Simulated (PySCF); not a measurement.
Gas-phase reaction: TiCl4 + 4 H2O ⇌ Ti(OH)4 + 4 H + 4 Cl

Energies from PySCF, thermal terms from the rigid-rotor harmonic-oscillator model, ideal gas at 1 bar. † marks an energy on the PBE0/def2-TZVP geometry and frequencies. Open shells (unrestricted): H (multiplicity 2), Cl (multiplicity 2); the rest are closed-shell singlets. Spin-orbit splitting is ignored; it lowers the true energy and changes the entropy of Cl. Ti(OH)4: computed as isolated molecules; such fragments, hydroxides, amides, oligomers or adducts are transient or little studied in the gas.

HF/def2-TZVP† gives ΔH°(298 K) = 1248 kJ.

**Question.** What do BLYP/def2-TZVP†, PBE0/def2-SVP†, PBE/def2-TZVP† give?

**Answer.** BLYP/def2-TZVP†: 1720 kJ; PBE0/def2-SVP†: 1685 kJ; PBE/def2-TZVP†: 1772 kJ. For scale, ΔH°(298 K) is 1248 kJ at this level, 1770 kJ at ωB97M-V/def2-TZVP†, and runs from 1084 to 1993 kJ over the 19 levels computed.
